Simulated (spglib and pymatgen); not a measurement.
```
CELL_PARAMETERS angstrom
      2.31266    -9.68994     0.00000
      2.31266     9.68994     0.00000
      0.00000     0.00000     4.55246
ATOMIC_POSITIONS crystal
  Sr 0.60807 0.39193 0.25000
  Sr 0.39193 0.60807 0.75000
  Cu 0.82414 0.17586 0.25000
  Cu 0.17586 0.82414 0.75000
  Sn 0.75037 0.24963 0.75000
  Sn 0.24963 0.75037 0.25000
  Sn 0.04332 0.95668 0.75000
  Sn 0.95668 0.04332 0.25000
```

### Question
Give it as an XYZ file.

### Answer

```xyz
8
Lattice="2.3127 -9.6899 0.0000 2.3127 9.6899 0.0000 0.0000 0.0000 4.5525" Properties=species:S:1:pos:R:3 pbc="T T T"
Sr     2.3127    -2.0944     1.1381
Sr     2.3127     2.0944     3.4143
Cu     2.3127    -6.2818     1.1381
Cu     2.3127     6.2818     3.4143
Sn     2.3127    -4.8521     3.4143
Sn     2.3127     4.8521     1.1381
Sn     2.3127     8.8504     3.4143
Sn     2.3127    -8.8504     1.1381
```

The structure is the DFT-relaxed one (GGA, GGA+U or r2SCAN) of Materials Project entry mp-30598. (spglib and pymatgen; tolerance 0.01 Å.)
